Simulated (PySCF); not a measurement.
Gas-phase reaction: MgCl2 → Mg + 2 Cl

Computed with PySCF and rigid-rotor harmonic-oscillator thermochemistry at 1 bar. Table values come from the NASA 1993 polynomials. † marks an energy on the PBE0/def2-TZVP geometry and frequencies; other levels use their own. MP2 freezes the core. 6-31G* has spherical d functions here. Open shells (unrestricted): Cl (multiplicity 2); the rest are closed-shell singlets. Spin-orbit splitting is ignored; it lowers the true energy and changes the entropy of Cl. For Mg the outer core is correlated in a valence basis, which is rough. MP2 isn't extrapolated to the basis-set limit. The table's entry may be an old estimate for MgCl2 (not checked at source).

```
level              ΔH°(298 K), kJ
-----------------  --------------
table                       782.2
BLYP/def2-TZVP†             734.8
HF/6-31G*                     ___
HF/def2-TZVP†               627.0
M06-2X/def2-TZVP†           768.6
MP2/def2-SVP†                 ___
MP2/def2-TZVPP†               ___
PBE/def2-SVP                  ___
PBE/def2-TZVP†              773.2
PBE0/def2-QZVP†             777.1
PBE0/def2-SVP†              779.3
```

**Question.** Fill in the missing entries.

**Answer.** 
- HF/6-31G*, ΔH°(298 K), kJ: 616.3
- MP2/def2-SVP†, ΔH°(298 K), kJ: 767.4
- MP2/def2-TZVPP†, ΔH°(298 K), kJ: 794.9
- PBE/def2-SVP, ΔH°(298 K), kJ: 787.0
